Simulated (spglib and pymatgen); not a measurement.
## ErGa$_{5}$Co in P4/mmm

Space group P4/mmm (No. 123); a = b = 4.1564 Å, c = 6.7195 Å, α = β = γ = 90.00°

```tsv
atom	site	symmetry	x	y	z
Er	1a	4/mmm	0.0000	0.0000	0.0000
Ga	4i	2mm.	0.0000	0.5000	0.3101
Ga	1c	4/mmm	0.5000	0.5000	0.0000
Co	1b	4/mmm	0.0000	0.0000	0.5000
```

In a 2×2×2 supercell of the conventional cell, repeated periodically, the Ga atom at (0.5000, 0.5000, 0.0000) of the first cell is removed; no atom relaxes.

Question: What space group results, and how do the sites split?

Answer: Tetragonal, point group 4/mmm (order 16, from 16), Pearson symbol tP55. Sites in one of the equivalent settings:

Space group P4/mmm (No. 123); a = b = 8.313 Å, c = 13.439 Å, α = β = γ = 90.00°

```
atom  site  symmetry       x       y       z
----  ----  --------  ------  ------  ------
Er      4j      m.2m  0.2500  0.2500  0.0000
Er      4k      m.2m  0.2500  0.2500  0.5000
Ga      8s       .m.  0.0000  0.2500  0.1551
Ga      8s       .m.  0.0000  0.2500  0.3449
Ga      8t       .m.  0.2500  0.5000  0.1551
Ga      8t       .m.  0.2500  0.5000  0.3449
Ga      1b     4/mmm  0.0000  0.0000  0.5000
Ga      2f      mmm.  0.0000  0.5000  0.0000
Ga      2e      mmm.  0.0000  0.5000  0.5000
Ga      1c     4/mmm  0.5000  0.5000  0.0000
Ga      1d     4/mmm  0.5000  0.5000  0.5000
Co      8r       ..m  0.2500  0.2500  0.2500
```

Coordinates from mp-1025225 of the Materials Project (computed, not measured). (spglib and pymatgen; tolerance 0.01 Å.)
